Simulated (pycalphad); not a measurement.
# Phase fractions of Al-0.89Li-1.34Cu (at.%)

All values are pycalphad results on the COST 507 light-alloy database (1999) (1 atm), not direct measurements. The database dates from 1999; later assessments differ in places, in temperatures and in the compounds included. Amounts are mole fractions of atoms. Diffusion is slow at the low end, where real alloys seldom reach equilibrium.

```json
[
 {"T (°C)": "667", "liquid": "1.000", "fcc": "-", "ALCU_THETA": "-", "ALCULI_TB": "-", "ALCULI_T1": "-"},
 {"T (°C)": "627", "liquid": "0.161", "fcc": "0.839", "ALCU_THETA": "-", "ALCULI_TB": "-", "ALCULI_T1": "-"},
 {"T (°C)": "587", "liquid": "0.009", "fcc": "0.991", "ALCU_THETA": "-", "ALCULI_TB": "-", "ALCULI_T1": "-"},
 {"T (°C)": "487", "liquid": "-", "fcc": "1.000", "ALCU_THETA": "-", "ALCULI_TB": "-", "ALCULI_T1": "-"},
 {"T (°C)": "447", "liquid": "-", "fcc": "0.990", "ALCU_THETA": "0.010", "ALCULI_TB": "-", "ALCULI_T1": "-"},
 {"T (°C)": "407", "liquid": "-", "fcc": "0.980", "ALCU_THETA": "0.020", "ALCULI_TB": "-", "ALCULI_T1": "-"},
 {"T (°C)": "367", "liquid": "-", "fcc": "0.972", "ALCU_THETA": "-", "ALCULI_TB": "0.028", "ALCULI_T1": "-"},
 {"T (°C)": "327", "liquid": "-", "fcc": "0.966", "ALCU_THETA": "-", "ALCULI_TB": "0.034", "ALCULI_T1": "-"},
 {"T (°C)": "287", "liquid": "-", "fcc": "0.962", "ALCU_THETA": "-", "ALCULI_TB": "0.038", "ALCULI_T1": "-"},
 {"T (°C)": "247", "liquid": "-", "fcc": "0.960", "ALCU_THETA": "-", "ALCULI_TB": "0.040", "ALCULI_T1": "-"},
 {"T (°C)": "207", "liquid": "-", "fcc": "0.958", "ALCU_THETA": "-", "ALCULI_TB": "0.036", "ALCULI_T1": "0.007"},
 {"T (°C)": "167", "liquid": "-", "fcc": "0.955", "ALCU_THETA": "-", "ALCULI_TB": "0.029", "ALCULI_T1": "0.016"},
 {"T (°C)": "127", "liquid": "-", "fcc": "0.953", "ALCU_THETA": "-", "ALCULI_TB": "0.024", "ALCULI_T1": "0.023"}
]
```

Database names, with the compositions (at.%) that they take in these runs: ALCU_THETA: Al 67 Cu 32; ALCULI_TB: Al 60 Cu 32 Li 8; ALCULI_T1: Al 50 Li 25 Cu 25.
